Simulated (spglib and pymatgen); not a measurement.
# ErNbO₄: a form to analyse

ErNbO₄: monoclinic, a = 7.0625 Å, b = 10.9020 Å, c = 5.0901 Å, α = 90.00°, β = 132.08°, γ = 90.00°.

Q: Give the spacings of the planes (3 -2 0) and (221) and the angle between them.

A: d(3 -2 0) = 1.664 Å, d(221) = 1.612 Å, angle between normals 39.8°; both lie in the zone [-2 -3 10].

Q: Compute d for (3 0 -2) and (-1 3 1) and their interplanar angle.

A: d(3 0 -2) = 2.227 Å, d(-1 3 1) = 2.955 Å, angle between normals 121.8°; both lie in the zone [6 -1 9].

Q: Give the spacings of the planes (0 3 -1) and (211) and the angle between them.

A: d(0 3 -1) = 2.619 Å, d(211) = 1.668 Å, angle between normals 119.4°; both lie in the zone [2 -1 -3].

Coordinates from mp-5370 of the Materials Project (computed, not measured). Analysis: spglib and pymatgen, 0.01 Å.
